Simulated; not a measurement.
Relaxation of [Al(Me)2Cl]+ (ligands placed rigidly round Al1: trigonal planar). Method: PBE0/def2-TZVP, unrestricted.

Input for the program:
```yaml
crystal:
  periodic: [false, false, false]
  atoms:
    - { symbol: Al, position_ang: [-0.3572, -0.6209, -0.0029] }
    - { symbol: C, position_ang: [1.6382, -0.6209, -0.0029] }
    - { symbol: H, position_ang: [2.0407, -1.5619, 0.3809] }
    - { symbol: H, position_ang: [2.0481, 0.1695, 0.6331] }
    - { symbol: H, position_ang: [2.0572, -0.4656, -1.0015] }
    - { symbol: C, position_ang: [-1.3549, 1.1071, -0.0029] }
    - { symbol: H, position_ang: [-2.4366, 0.9563, -0.0729] }
    - { symbol: H, position_ang: [-1.0777, 1.7499, -0.8439] }
    - { symbol: H, position_ang: [-1.1813, 1.6728, 0.9159] }
    - { symbol: Cl, position_ang: [-1.3765, -2.3863, -0.0029] }
basis:
  gaussian: { orbitals: def2-TZVP }
hamiltonian:
  xc: pbe0
total_charge: 1
magnetization:
  spin_polarized: true
  initial_magnetization: 1
relax:
  f_tol: 0.004
  max_steps: 150
  escape_saddle: false
```

Output:

```
[...]
integrals: 0.09 GiB planned
1171 factors; their error is unknown
mean field: 1.04 GiB planned
mean field -21276.06398640 eV, -781.8809300659 hartree, gradient 1.1e-5 eV, S^2 0.760900; 0 other end points of the search recorded, 0 dependent functions left out
the calculation of the forces begins
reference -21276.06401857 eV, -781.8809312483 hartree; 24, 23 occupied and 148, 149 virtual orbitals, 1171 factors
relax step  19: F+E_penalty+E_count = -21276.06398640 eV  Δ(F+E_penalty+E_count) = -4.707e-4 eV  max|allowed force component| = 3.223e-2 eV/Å  Δτ_max = 0.0083 Å  (36 SCF iters, accepted)
these checks for a lower state are left out or cut short: starts, cluster_reference, orbital_swaps, neighbouring_geometries, increment
integrals: 0.09 GiB planned
1171 factors; their error is unknown
mean field: 1.04 GiB planned
mean field -21276.06421758 eV, -781.8809385619 hartree, gradient 1.5e-5 eV, S^2 0.760989; 0 other end points of the search recorded, 0 dependent functions left out
the calculation of the forces begins
reference -21276.06424974 eV, -781.8809397435 hartree; 24, 23 occupied and 148, 149 virtual orbitals, 1171 factors
relax step  20: F+E_penalty+E_count = -21276.06421758 eV  Δ(F+E_penalty+E_count) = -2.312e-4 eV  max|allowed force component| = 1.403e-2 eV/Å  Δτ_max = 0.0239 Å  (35 SCF iters, accepted)
these checks for a lower state are left out or cut short: starts, cluster_reference, orbital_swaps, neighbouring_geometries, increment
integrals: 0.09 GiB planned
1171 factors; their error is unknown
mean field: 1.04 GiB planned
mean field evaluation 160: about -21276.0644 eV, gradient 1.6e-3 eV
mean field -21276.06440735 eV, -781.8809455357 hartree, gradient 1.7e-5 eV, S^2 0.761092; 0 other end points of the search recorded, 0 dependent functions left out
the calculation of the forces begins
reference -21276.06443945 eV, -781.8809467154 hartree; 24, 23 occupied and 148, 149 virtual orbitals, 1171 factors
relax step  21: F+E_penalty+E_count = -21276.06440735 eV  Δ(F+E_penalty+E_count) = -1.898e-4 eV  max|allowed force component| = 4.225e-2 eV/Å  Δτ_max = 0.0609 Å  (35 SCF iters, accepted)
these checks for a lower state are left out or cut short: starts, cluster_reference, orbital_swaps, neighbouring_geometries, increment
integrals: 0.09 GiB planned
1171 factors; their error is unknown
mean field: 1.04 GiB planned
mean field -21276.06454409 eV, -781.8809505607 hartree, gradient 1.2e-5 eV, S^2 0.761126; 0 other end points of the search recorded, 0 dependent functions left out
the calculation of the forces begins
reference -21276.06457619 eV, -781.8809517403 hartree; 24, 23 occupied and 148, 149 virtual orbitals, 1171 factors
relax step  22: F+E_penalty+E_count = -21276.06454409 eV  Δ(F+E_penalty+E_count) = -1.367e-4 eV  max|allowed force component| = 2.149e-2 eV/Å  Δτ_max = 0.0108 Å  (35 SCF iters, accepted)
these checks for a lower state are left out or cut short: starts, cluster_reference, orbital_swaps, neighbouring_geometries, increment
integrals: 0.09 GiB planned
1171 factors; their error is unknown
mean field: 1.04 GiB planned
mean field -21276.06459864 eV, -781.8809525655 hartree, gradient 1.2e-5 eV, S^2 0.761158; 0 other end points of the search recorded, 0 dependent functions left out
the calculation of the forces begins
reference -21276.06463075 eV, -781.8809537455 hartree; 24, 23 occupied and 148, 149 virtual orbitals, 1171 factors
relax step  23: F+E_penalty+E_count = -21276.06459864 eV  Δ(F+E_penalty+E_count) = -5.455e-5 eV  max|allowed force component| = 1.224e-2 eV/Å  Δτ_max = 0.0178 Å  (35 SCF iters, accepted)
these checks for a lower state are left out or cut short: starts, cluster_reference, orbital_swaps, neighbouring_geometries, increment
integrals: 0.09 GiB planned
1171 factors; their error is unknown
mean field: 1.04 GiB planned
mean field -21276.06466953 eV, -781.8809551706 hartree, gradient 1.2e-5 eV, S^2 0.761169; 0 other end points of the search recorded, 0 dependent functions left out
the calculation of the forces begins
reference -21276.06470164 eV, -781.8809563505 hartree; 24, 23 occupied and 148, 149 virtual orbitals, 1171 factors
relax step  24: F+E_penalty+E_count = -21276.06466953 eV  Δ(F+E_penalty+E_count) = -7.089e-5 eV  max|allowed force component| = 7.555e-3 eV/Å  Δτ_max = 0.0171 Å  (33 SCF iters, accepted)
these checks for a lower state are left out or cut short: starts, cluster_reference, orbital_swaps, neighbouring_geometries, increment
integrals: 0.09 GiB planned
1171 factors; their error is unknown
mean field: 1.04 GiB planned
mean field -21276.06469652 eV, -781.8809561624 hartree, gradient 1.1e-5 eV, S^2 0.761162; 0 other end points of the search recorded, 0 dependent functions left out
the calculation of the forces begins
reference -21276.06472863 eV, -781.8809573426 hartree; 24, 23 occupied and 148, 149 virtual orbitals, 1171 factors
relax step  25: F+E_penalty+E_count = -21276.06469652 eV  Δ(F+E_penalty+E_count) = -2.699e-5 eV  max|allowed force component| = 6.994e-3 eV/Å  Δτ_max = 0.0219 Å  (35 SCF iters, accepted)
these checks for a lower state are left out or cut short: starts, cluster_reference, orbital_swaps, neighbouring_geometries, increment
integrals: 0.09 GiB planned
1171 factors; their error is unknown
mean field: 1.04 GiB planned
mean field evaluation 192: about -21276.0645 eV, gradient 1.6e-1 eV
mean field -21276.06470759 eV, -781.8809565692 hartree, gradient 2.2e-5 eV, S^2 0.761147; 0 other end points of the search recorded, 0 dependent functions left out
the calculation of the forces begins
reference -21276.06473970 eV, -781.8809577494 hartree; 24, 23 occupied and 148, 149 virtual orbitals, 1171 factors
relax step  26: F+E_penalty+E_count = -21276.06470759 eV  Δ(F+E_penalty+E_count) = -1.107e-5 eV  max|allowed force component| = 4.375e-3 eV/Å  Δτ_max = 0.0051 Å  (28 SCF iters, accepted)
these checks for a lower state are left out or cut short: starts, cluster_reference, orbital_swaps, neighbouring_geometries, increment
integrals: 0.09 GiB planned
1171 factors; their error is unknown
mean field: 1.04 GiB planned
mean field -21276.06472359 eV, -781.8809571575 hartree, gradient 1.2e-5 eV, S^2 0.761090; 0 other end points of the search recorded, 0 dependent functions left out
the calculation of the forces begins
reference -21276.06475572 eV, -781.8809583379 hartree; 24, 23 occupied and 148, 149 virtual orbitals, 1171 factors
relax step  27: F+E_penalty+E_count = -21276.06472359 eV  Δ(F+E_penalty+E_count) = -1.601e-5 eV  max|allowed force component| = 3.801e-3 eV/Å  Δτ_max = 0.0112 Å  (36 SCF iters, accepted)
these checks for a lower state are left out or cut short: starts, cluster_reference, orbital_swaps, neighbouring_geometries, increment
integrals: 0.09 GiB planned
1171 factors; their error is unknown
mean field: 1.04 GiB planned
mean field -21276.06472865 eV, -781.8809573434 hartree, gradient 2.0e-5 eV, S^2 0.761049; 0 other end points of the search recorded, 0 dependent functions left out
the calculation of the forces begins
reference -21276.06476078 eV, -781.8809585239 hartree; 24, 23 occupied and 148, 149 virtual orbitals, 1171 factors
relax step  28: F+E_penalty+E_count = -21276.06472865 eV  Δ(F+E_penalty+E_count) = -5.059e-6 eV  max|allowed force component| = 2.680e-3 eV/Å  Δτ_max = 0.0060 Å  (29 SCF iters, accepted)
integrals: 0.09 GiB planned
1171 factors; their error is unknown
mean field: 1.04 GiB planned
mean field evaluation 224: about -21276.0647 eV, gradient 4.6e-3 eV
mean field -21276.06472865 eV, -781.8809573434 hartree, gradient 2.7e-5 eV, S^2 0.761049; 1 other end points of the search recorded, 0 dependent functions left out
the calculation of the forces begins
reference -21276.06476078 eV, -781.8809585239 hartree; 24, 23 occupied and 148, 149 virtual orbitals, 1171 factors
Total energy: -21276.06476078 eV, -781.8809585239 hartree
Atom 0 at    -0.517026    -0.694798    -0.113493 Å, force    -0.001720     0.001642     0.001120 eV/Å
Atom 1 at     1.604981    -0.510465     0.004509 Å, force     0.002056    -0.000886     0.000090 eV/Å
Atom 2 at     1.737458    -1.170379     0.865125 Å, force    -0.000623    -0.001042     0.001239 eV/Å
Atom 3 at     1.858318     0.534995     0.144565 Å, force    -0.000374     0.001753    -0.000154 eV/Å
Atom 4 at     1.819040    -0.944077    -0.975230 Å, force     0.000091    -0.000121    -0.001532 eV/Å
Atom 5 at    -1.220392     1.125592     0.092284 Å, force     0.000305    -0.002680    -0.000480 eV/Å
Atom 6 at    -2.303875     0.974352     0.028868 Å, force    -0.000751     0.000157     0.000061 eV/Å
Atom 7 at    -0.851757     1.752223    -0.720307 Å, force     0.000500     0.001206    -0.000825 eV/Å
Atom 8 at    -0.924128     1.523515     1.063212 Å, force     0.000304     0.000428     0.000701 eV/Å
Atom 9 at    -1.202619    -2.590959    -0.389533 Å, force     0.000212    -0.000456    -0.000221 eV/Å
Dipole moment:     0.545013     0.789984     0.126403 e Å
```

Vibrations at the relaxed geometry, end of the output:

```
Atom 2 at     1.737458    -1.170379     0.865125 Å, force    -0.000606    -0.001043     0.001270 eV/Å
Atom 3 at     1.858318     0.534995     0.144565 Å, force    -0.000361     0.001769    -0.000153 eV/Å
Atom 4 at     1.819040    -0.944077    -0.975230 Å, force     0.000103    -0.000122    -0.001570 eV/Å
Atom 5 at    -1.220392     1.125592     0.092285 Å, force     0.000342    -0.002616    -0.000471 eV/Å
Atom 6 at    -2.303875     0.974352     0.028868 Å, force    -0.000769     0.000146     0.000061 eV/Å
Atom 7 at    -0.851757     1.752223    -0.720307 Å, force     0.000504     0.001172    -0.000854 eV/Å
Atom 8 at    -0.924128     1.523515     1.063212 Å, force     0.000307     0.000387     0.000710 eV/Å
Atom 9 at    -1.202619    -2.590959    -0.389533 Å, force     0.000219    -0.000515    -0.000241 eV/Å
Dipole moment:     0.545010     0.789986     0.126402 e Å
Vibrations: 44.62 72.07 75.14 136.76 152.43 308.88 458.25 494.81 530.38 660.33 684.40 706.12 980.75 1159.94 1358.91 1379.76 1398.86 1417.77 3038.45 3041.65 3156.18 3183.20 3185.23 3247.28 cm⁻¹, zero-point energy 1.913831 eV
```

Outcome: the intended bonds are there, in a shape that is planar with angles of 106°, 115° and 139°; minimum. <S²> = 0.76. Bonds are judged by distance (1.2 times the sum of covalent radii, 1.32 for bridging hydrogen, 1.5 where pieces are held stiffly; atoms across a flat four-ring of two O, N, S or halogen bridges, and doubly bridged s-block atoms, are not joined).
